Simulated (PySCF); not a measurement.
PySCF input file for Cl2GeH, SMILES [Cl][GeH][Cl] (connectivity only; charge and spin as stated), charge +1, multiplicity 1, B3LYP/pcSseg-2. Coordinates come from a r2SCAN-D4/def2-TZVP optimisation. The multiplicity is an assumed one; other spin states were not compared. The isomer is the one that the SMILES or the coordinates give; other isomers of the formula were not compared.

```python
import numpy as np
from pyscf import gto, scf, dft
from pyscf.prop.nmr import rks as nmr

mol = gto.M(
    atom='''
    Cl    0.00000000    1.75241793    0.54293501
    Ge   -0.00000000   -0.00000000   -0.51335398
    Cl    0.00000000   -1.75241793    0.54293501
    H     0.00000000   -0.00000000   -2.03246288
    ''',
    basis='pcSseg-2',
    charge=1,
    spin=0,
    max_memory=1600,
    verbose=3,
)
mf = dft.RKS(mol, xc='b3lyp').density_fit(auxbasis='def2-universal-jkfit')
mf.grids.level = 3
mf.conv_tol = 1e-10
mf.max_cycle = 100
mf.kernel()
n = nmr.NMR(mf)
n.verbose = 2
n.max_cycle_cphf = 60
sigma = n.kernel()
print('atom   isotropic/ppm   span/ppm')
for i, s in enumerate(sigma):
    w = np.linalg.eigvalsh((s + s.T) / 2)
    print(f'{mol.atom_symbol(i):2s}{i + 1:3d} {w.mean():14.3f} {w[2] - w[0]:11.3f}')
```

Program output:

```
converged SCF energy = -2997.91922035587
atom   isotropic/ppm   span/ppm
Cl  1        482.914     616.835
Ge  2        875.180     252.906
Cl  3        482.914     616.835
H   4         22.195      19.092
```

The run converged.

Cost: very roughly 40 core-seconds.
